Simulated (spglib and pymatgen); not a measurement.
Simulated powder pattern, Cu Kα, λ = 1.54184 Å (kinematic, ideal powder, no thermal factors, no anomalous dispersion; the 14 strongest lines at most, above 1 %, up to 2θ = 90°):

```csv
2θ (°),I/Imax (%)
19.81,7.5
21.87,9.7
27.16,100
34.67,35
37.26,7.0
44.59,26
51.81,37
57.68,24
61.22,9.9
62.15,12
74.75,6.6
79.67,9.6
82.74,8.7
85.10,8.3
```

To which candidate does the pattern belong?
A. HoCrTeO6, P-31c (No. 163), a = b = 5.1958 Å, c = 9.7306 Å, α = β = 90.00°, γ = 120.00°
B. DyCrTeO6, P-31c (No. 163), a = b = 5.1165 Å, c = 9.6964 Å, α = β = 90.00°, γ = 120.00°
C. TmCrTeO6, P-31c (No. 163), a = b = 5.1742 Å, c = 9.6520 Å, α = β = 90.00°, γ = 120.00°
D. LaCrTeO6, P-31c (No. 163), a = b = 5.2497 Å, c = 10.4367 Å, α = β = 90.00°, γ = 120.00°

C, TmCrTeO6, P-31c (No. 163), a = b = 5.1742 Å, c = 9.6520 Å, α = β = 90.00°, γ = 120.00°

Other candidates: HoCrTeO6, DFT-relaxed, Materials Project mp-1105351; LaCrTeO6, DFT-relaxed, Materials Project mp-1105175; DyCrTeO6, DFT-relaxed, Materials Project mp-1105344.

The structure is the DFT-relaxed one (GGA, GGA+U or r2SCAN) of Materials Project entry mp-1105987. Worked out with spglib and pymatgen to 0.01 Å.
